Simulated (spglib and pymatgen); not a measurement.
```yaml
crystal:
  lattice:
    - [4.08916, 2.36088, 6.77676]
    - [-4.08916, 2.36088, 6.77676]
    - [0.00000, -4.72176, 6.77676]
  atoms:
    - { symbol: In, position: [0.29416, 0.29416, 0.29416] }
    - { symbol: In, position: [0.79416, 0.79416, 0.79416] }
    - { symbol: Sn, position: [0.99729, 0.99729, 0.99729] }
    - { symbol: Sn, position: [0.49729, 0.49729, 0.49729] }
    - { symbol: Br, position: [0.85856, 0.21624, 0.66224] }
    - { symbol: Br, position: [0.21624, 0.66224, 0.85856] }
    - { symbol: Br, position: [0.66224, 0.85856, 0.21624] }
    - { symbol: Br, position: [0.35856, 0.16224, 0.71624] }
    - { symbol: Br, position: [0.71624, 0.35856, 0.16224] }
    - { symbol: Br, position: [0.16224, 0.71624, 0.35856] }
```

Q: Compute the reciprocal basis b1, b2, b3 (a_i·b_j = 2π δ_ij).

A: rows in 1/Å:
```
 0.7683   0.4436   0.3091
-0.7683   0.4436   0.3091
 0.0000  -0.8871   0.3091
```

Zone volume 0.6319 Å⁻³.

Q: Reduce the Γ-centred 7×7×7 Monkhorst–Pack mesh by symmetry and time reversal: how many points are left?

A: 44 of 343.

The structure is the DFT-relaxed one (GGA, GGA+U or r2SCAN) of Materials Project entry mp-998555. Worked out with spglib and pymatgen to 0.01 Å.
